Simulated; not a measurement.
Unnamed-code run on Y2Se3 (P1, 5 atoms in the cell): self-consistent single point.

Method of the run: PBE (plane waves, PAW; the unnamed code).

```yaml
crystal:
  lattice:
    - [4.57880, 0.00000, 0.00000]
    - [-2.28940, 3.96535, 0.00000]
    - [0.00000, 0.00000, 7.13446]
  atoms:
    - { symbol: Y, position: [0.32410, 0.68607, 0.24248] }
    - { symbol: Y, position: [0.65907, 0.34102, 0.75884] }
    - { symbol: Se, position: [0.03299, 0.00616, 0.99584] }
    - { symbol: Se, position: [0.30476, 0.64090, 0.64545] }
    - { symbol: Se, position: [0.67908, 0.32585, 0.35738] }
```

Reference input (self-consistent single point, DFT, PBE, plane waves, default PAW files): kpoints.mp_grid.grid = 6 6 3; hamiltonian.xc = pbe; hamiltonian.pseudopotentials = {kind: paw} (the program's default PAW files); scf.occupations.method = gaussian; scf.occupations.width = 0.1 eV. This run's input differs from it in these lines:

Input for the unnamed code:
```diff
@@ -12,2 +12,4 @@
     - { symbol: Se, position_ang: [2.36337761, 1.29209474, 2.54974078] }
+basis:
+  ecutrho_ratio: 2
 kpoints:
```

Log, with long lists cut:

```
SCF iter   1: F=—  HF=-24113.145018 eV  |F-HF|=—  |Δ(HF+E_count)|=         —  Δρ=1.89e-3  dr2=2.87e-3  ethr=1.77e-3  ⟨swp⟩=6.0  Hψ=8885  notcnv=0
all-band conjugate gradients solve this SCF's bands
preconditioner: auto → Resta (q_TF=auto, 2.462 Å⁻¹)
SCF iter   2: F=—  HF=-24113.146444 eV  |F-HF|=—  |Δ(HF+E_count)|=   1.43e-3  Δρ=1.09e-3  dr2=8.98e-4  ethr=4.09e-6  ⟨swp⟩=2.0  Hψ=3471  notcnv=0
   [... lines left out ...]
SCF iter   4: F=—  HF=-24113.147984 eV  |F-HF|=—  |Δ(HF+E_count)|=   6.60e-5  Δρ=6.85e-5  dr2=1.19e-5  ethr=6.40e-8  ⟨swp⟩=2.0  Hψ=4090  notcnv=0
SCF iter   5: F=—  HF=-24113.147994 eV  |F-HF|=—  |Δ(HF+E_count)|=   1.04e-5  Δρ=3.54e-5  dr2=2.97e-6  ethr=1.70e-8  ⟨swp⟩=2.0  Hψ=3915  notcnv=0
SCF iter   6: F=—  HF=-24113.147999 eV  |F-HF|=—  |Δ(HF+E_count)|=   5.20e-6  Δρ=1.03e-5  dr2=2.27e-7  ethr=4.24e-9  ⟨swp⟩=2.0  Hψ=2907  notcnv=0
SCF iter   7: F=-24113.148000 eV  HF=-24113.148000 eV  |F-HF|=9.43e-9  |Δ(HF+E_count)|=   3.94e-7  Δρ=2.83e-6  dr2=1.58e-8  ethr=1.43e-10  ⟨swp⟩=8.1  Hψ=9313  notcnv=0
SCF 1 converged in 7 iterations: F = -24113.148000 eV  dr2 = 1.58e-8
Free energy (F): -24113.148000 eV
Internal energy: -24113.148000 eV  (E = F + TS)
E sigma→0 (E₀):  -24113.148000 eV
Fermi energy:    9.972131 eV
--- Forces (eV/Å), atoms counted from 1 ---
  atom   1  Y      0.73325652    -0.57380340    -0.40423463
  atom   2  Y     -0.14870653    -0.57137762     0.31513566
  atom   3  Se    -0.31186023    -0.14013146     0.17959885
  atom   4  Se     0.52499319     0.82935232    -0.03506988
  atom   5  Se    -0.79768376     0.45595039    -0.05543088
--- Stress (GPa, compression-positive) ---
        3.891496       2.019828      -0.729074
        2.019827       2.630183      -0.100173
       -0.729074      -0.100173       4.618842
  P = ⅓ Tr σ = 3.7135 GPa (37.135 kbar)
  The stress holds the Pulay correction, which leaves out the density cutoff's part. Without it, at fixed plane waves, as pw.x and ABINIT print it …
settings of this run that can trade accuracy for cost: basis.ecutrho_ratio < 4. Do not mix this run's numbers with those of runs without the same settings …
```

The run converged in 7 iterations. Against the reference run the free energy goes down by 2.6 meV/atom, the pressure goes from 3.59 to 3.71 GPa, the largest force stays at 1.015 eV/Å and the gap on the mesh stays at 1.408 eV. The full log also holds: “WARN basis.ecutrho_ratio = 2 (ecutrho = 840 eV) is below the records' recommended cutoff”.

The starting cell was generated: these elements placed on a structure prototype, without a prior relaxation; it need not be a known phase or ordering of this composition. Its atoms were displaced at random. Forces in this geometry exceed 1 eV/Å. The unnamed code's pressure includes its estimate of the finite-basis (Pulay) stress. The cutoff lies below the one recommended for these files.
